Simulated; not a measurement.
System: 1 ML Fe on W(110), 2 substrate layers.

The cell holds 3 atoms: 2 W and 1 Fe. Cell: a = 2.796 Å, b = 2.796 Å, c = 18.339 Å, α = 90.0°, β = 90.0°, γ = 109.5°. pseudomorphic film on a typed substrate lattice, hard-sphere layer spacings, unrelaxed, 14 A of vacuum. Vacuum lies along c.

```xyz
3
Lattice="1.6140 -2.2825 0.0000 1.6140 2.2825 0.0000 0.0000 0.0000 18.3389" Properties=species:S:1:pos:R:3
W     0.0000    0.0000    7.0000
W     1.6140    0.0000    9.2378
Fe    0.0000    0.0000   11.3390
```

Level of theory: r²SCAN; plane-wave spin-polarised DFT, collinear, PAW, exchange couplings from one run's states; PAW set soft_1. Run with cutoff 500 eV, 14×14×1 k-mesh, Fermi-Dirac occupations, smearing width 0.1 eV, r2SCAN, search for lower states off, 26×26×1 mesh for the sums, bands up to c44, rigid moments, strain 0.02, strain kind biaxial, strain axis vacuum axis, PAW set soft 1, starting moments 0 0 3.1 μB. The run is spin-polarised. Functional: r²SCAN. Couplings at rigid moments, which can miss size and sign. The program's own search for lower states was off in the run that this rests on.

In doubt: couplings from runs with rigid moments are approximate, which bears on exchange couplings and what follows from them.

Q: What does the calculation give for the J_ij?

The strongest coupling is positive, which favours parallel moments, and the two atoms that it joins are parallel in this run. The largest J_ij, 19.3 meV, joins Fe and Fe at 2.80 Å; values above a tenth of it reach out to 5.35 Å.

Table of the J_ij, nearest shells first. Convention: E = -sum over ordered pairs i != j of J_ij e_i.e_j, unit vectors, each pair twice; J > 0 favours parallel moments.

```
from  to  distance (Å)  count  J_ij (meV)
 Fe3  Fe          2.80      4        19.3
 Fe3  Fe          3.23      2       -6.96
 Fe3  Fe          4.57      2        1.49
 Fe3  Fe          5.35      4        2.78
 Fe3  Fe          5.59      4      -0.907
 Fe3  Fe          6.46      2      0.0150
 Fe3  Fe          7.04      4      -0.821
 Fe3  Fe          7.91      4       0.789
 Fe3  Fe          8.39      4      -0.800
 Fe3  Fe          8.39      4      0.0590
```

Wall times in the study that this comes from, which may hold more runs than are used here (r2SCAN, spin-polarised, FeW2, cutoff 500 eV), all on 4 threads of AMD EPYC 7R43 (Zen 3), shared host:

| run | atoms | k-mesh | runs | wall time |
| --- | --- | --- | --- | --- |
| SCF | 3 | 14×14×1 | 1 | 56 s |
| SCF | 6 | 7×14×1 | 1 | 67 s |
| SCF | 6 | 14×7×1 | 1 | 94 s |
| SCF, exchange couplings and bands, from a saved state | 3 | 14×14×1 | 2 | 3.8 to 5.3 min each |
| SCF and magnetic anisotropy, from a saved state | 3 | 14×14×1 | 1 | 3.6 min |
| SCF, exchange couplings and bands, from a saved state | 6 | 14×7×1 | 1 | 16 min |
| SCF, exchange couplings and bands | 3 | 14×14×1 | 4 | 3.9 to 4.5 min each |

Each time is that of one step. Some steps read the files of earlier runs, which need not all be listed here.

[Logs and program files are shortened in this print: banners, set-up blocks, solver, clock and traceback lines can be left out without a mark of their own.]

[Logs are printed without paths, hosts, clocks, repeated set-up lines and the standing remarks that a program may print on its own settings, such as how far it seeks lower states.]

[Hosts, paths, dates, database ids (printed as entryN), source tags and the programs' standing remarks are cut or masked in the printed files.]

[Where a cell is said to come from a database of computed structures, the database is the Materials Project.]
